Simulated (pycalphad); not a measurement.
All values are pycalphad results on the COST 507 light-alloy database (1999) (1 atm), not direct measurements. The data set is of 1999 and partly superseded. Kinetics are ignored, which matters at the lower temperatures.

Molar enthalpy of Mg-0.6815Al-4.025Cu (wt.%) in equilibrium (SER reference):

```tsv
T (K)	H (kJ/mol)	phases
1050	30.11	LIQUID
1010	28.74	LIQUID
970	27.37	LIQUID
930	26.01	LIQUID
910	25.32	LIQUID
890	20.29	HCP_A3 + LIQUID
850	16.79	HCP_A3 + LIQUID
810	14.95	HCP_A3 + LIQUID
770	12.84	HCP_A3 + LIQUID + LAVES_C15
750	11.85	HCP_A3 + LAVES_C15 + CUMG2
730	11.24	HCP_A3 + LAVES_C15 + CUMG2
690	10.05	HCP_A3 + LAVES_C15 + CUMG2
650	8.89	HCP_A3 + LAVES_C15 + CUMG2
610	7.74	HCP_A3 + LAVES_C15 + CUMG2
570	6.61	HCP_A3 + LAVES_C15 + CUMG2
530	5.51	HCP_A3 + LAVES_C15 + CUMG2
490	4.41	HCP_A3 + LAVES_C15 + CUMG2
450	3.34	HCP_A3 + LAVES_C15 + CUMG2
410	2.28	HCP_A3 + LAVES_C15 + CUMG2
370	1.24	HCP_A3 + LAVES_C15 + CUMG2
```

Cooling from 910 K to 750 K, across the freezing range, releases 13.5 kJ/mol, or 540 J/g. The slope is 34 J/(mol K) in the liquid and 30 J/(mol K) just below the solidus, where it includes any heat of precipitation. Liquidus 906 K, solidus 754 K. Changes were sought between steps of 20 K, so a narrower field can be missed.

Database names, with the compositions (at.%) that they take in these runs: LAVES_C15: Cu 45-47 Mg 33 Al 19-22; CUMG2: Mg 67 Cu 33. HCP_A3 is hcp.
